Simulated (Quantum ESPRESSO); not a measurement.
Quantum ESPRESSO 7.5, DFT, PBE, plane waves, PseudoDojo 0.5 standard norm-conserving PBE (local tails restored to the Coulomb form): zinc-blende GaAs, atoms displaced, 4 atoms. Basis and mesh were picked for this test and aren't claimed converged.

```json
{
 "cell": "7.99, 4.00, 4.00 Å; 60, 60, 60°",
 "distance_to_the_nearest_atom": "2.36 to 2.40 Å",
 "task": "scf",
 "k mesh": "2×4×4",
 "ecutwfc": "84 Ry",
 "ecutrho": "336 Ry",
 "occupations": "smearing",
 "smearing": "gaussian",
 "degauss": "0.005 Ry",
 "conv_thr": "4e-09 Ry",
 "tprnfor": "true",
 "tstress": "false",
 "k-point pools (-nk)": "8",
 "diagonalization": "david (default)",
 "k-points computed": "20",
 "bands": "34",
 "electrons": "56",
 "G-vectors of the density": "63461",
 "FFT grid": "90×45×45"
}
```

Settings of this run: mixing_mode = TF, mixing_beta = 0.2, mixing_ndim = 8; 8 ranks.

| SCF iteration | band solver's avg # of iterations (first pass) | estimated scf accuracy (Ry) |
|---|---|---|
| 1 | 4.5 | 0.11249619 |
| 2 | 1.0 | 0.08291749 |
| 3 | 2.4 | 0.00601447 |
| 4 | 4.2 | 0.00328373 |
| 5 | 2.0 | 0.00072200 |
| 6 | 2.8 | 0.00037621 |
| 7 | 2.0 | 0.00002790 |
| 8 | 2.2 | 0.00003710 |
| 9 | 2.0 | 0.00000601 |
| 10 | 1.1 | 0.00000621 |
| 11 | 1.0 | 0.00000505 |
| 12 | 2.0 | 0.00000362 |
| 13 | 1.1 | 0.00000143 |
| 14 | 3.0 | 0.00000238 |
| 15 | 2.0 | 0.00000036 |
| 16 | 2.0 | 0.00000013 |
| 17 | 2.0 | 0.00000009 |
| 18 | 1.0 | 0.00000007 |
| 19 | 2.0 | 0.00000002 |
| 20 | 2.0 | 0.00000001 |
| 21 | 2.0 | 1.0E-09 |

It converged after 21 SCF iterations.

Problem. The cycle is slow. Which setting should be changed?

Solution. One answer among several that fit: mixing_beta = 1 (10 SCF iterations) or mixing_beta = 0.7 (11 SCF iterations), all else kept. The other changes of this size gave: mixing_mode = plain (12); mixing_beta = 0.4 (13); mixing_mode = local-TF (14); mixing_beta = 0.1 (25). The first change moves the result by: energy equal as printed, forces (largest component) 1.0 meV/Å. Counts are of single runs.
